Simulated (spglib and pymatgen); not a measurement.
**NaCSN: a form to analyse**

Space group Pnma (No. 62); a = 14.3504 Å, b = 4.1170 Å, c = 5.7937 Å, α = 90.00°, β = 90.00°, γ = 90.00°

| atom | site | symmetry | x | y | z |
|---|---|---|---|---|---|
| Na | 4c | .m. | 0.3783 | 0.2500 | 0.3463 |
| C | 4c | .m. | 0.1264 | 0.2500 | 0.4408 |
| S | 4c | .m. | 0.1775 | 0.2500 | 0.1886 |
| N | 4c | .m. | 0.0911 | 0.2500 | 0.6264 |

Problem. Which lines does a powder of this crystal give with neutron radiation (λ = 1.5401 Å)?

Solution. Simulated powder pattern, neutron, λ = 1.5401 Å (kinematic, ideal powder, no thermal factors, coherent scattering alone; the 30 strongest lines at most, above 1 %, up to 2θ = 90°):

```json
[
 {"2θ (°)": "16.48", "I/Imax (%)": "73", "hkl": "(101)"},
 {"2θ (°)": "19.67", "I/Imax (%)": "17", "hkl": "(201)"},
 {"2θ (°)": "24.79", "I/Imax (%)": "78", "hkl": "(400)"},
 {"2θ (°)": "24.91", "I/Imax (%)": "100", "hkl": "(210)"},
 {"2θ (°)": "27.26", "I/Imax (%)": "63", "hkl": "(111)"},
 {"2θ (°)": "29.25", "I/Imax (%)": "24", "hkl": "(401)"},
 {"2θ (°)": "29.35", "I/Imax (%)": "14", "hkl": "(211)"},
 {"2θ (°)": "32.56", "I/Imax (%)": "99", "hkl": "(311)"},
 {"2θ (°)": "34.85", "I/Imax (%)": "26", "hkl": "(501)"},
 {"2θ (°)": "38.47", "I/Imax (%)": "30", "hkl": "(112)"},
 {"2θ (°)": "43.94", "I/Imax (%)": "46", "hkl": "(020)"},
 {"2θ (°)": "46.58", "I/Imax (%)": "24", "hkl": "(611)"},
 {"2θ (°)": "47.23", "I/Imax (%)": "20", "hkl": "(121)"},
 {"2θ (°)": "49.85", "I/Imax (%)": "15", "hkl": "(512)"},
 {"2θ (°)": "51.10", "I/Imax (%)": "42", "hkl": "(420)"},
 {"2θ (°)": "52.23", "I/Imax (%)": "38", "hkl": "(711)"},
 {"2θ (°)": "53.65", "I/Imax (%)": "16", "hkl": "(421)"},
 {"2θ (°)": "55.93", "I/Imax (%)": "15", "hkl": "(313)"},
 {"2θ (°)": "57.26", "I/Imax (%)": "22", "hkl": "(521)"},
 {"2θ (°)": "66.91", "I/Imax (%)": "21", "hkl": "(902)"},
 {"2θ (°)": "69.68", "I/Imax (%)": "17", "hkl": "(230)"},
 {"2θ (°)": "70.74", "I/Imax (%)": "13", "hkl": "(713)"},
 {"2θ (°)": "70.78", "I/Imax (%)": "12", "hkl": "(131)"},
 {"2θ (°)": "71.57", "I/Imax (%)": "13", "hkl": "(821)"},
 {"2θ (°)": "71.77", "I/Imax (%)": "15", "hkl": "(314)"},
 {"2θ (°)": "73.55", "I/Imax (%)": "26", "hkl": "(331)"},
 {"2θ (°)": "83.55", "I/Imax (%)": "32", "hkl": "(922)"},
 {"2θ (°)": "84.62", "I/Imax (%)": "17", "hkl": "(205)"},
 {"2θ (°)": "84.73", "I/Imax (%)": "24", "hkl": "(11 1 2)"},
 {"2θ (°)": "86.98", "I/Imax (%)": "19", "hkl": "(731)"}
]
```

Structure: Materials Project mp-556012, relaxed with DFT. Worked out with spglib and pymatgen to 0.01 Å.
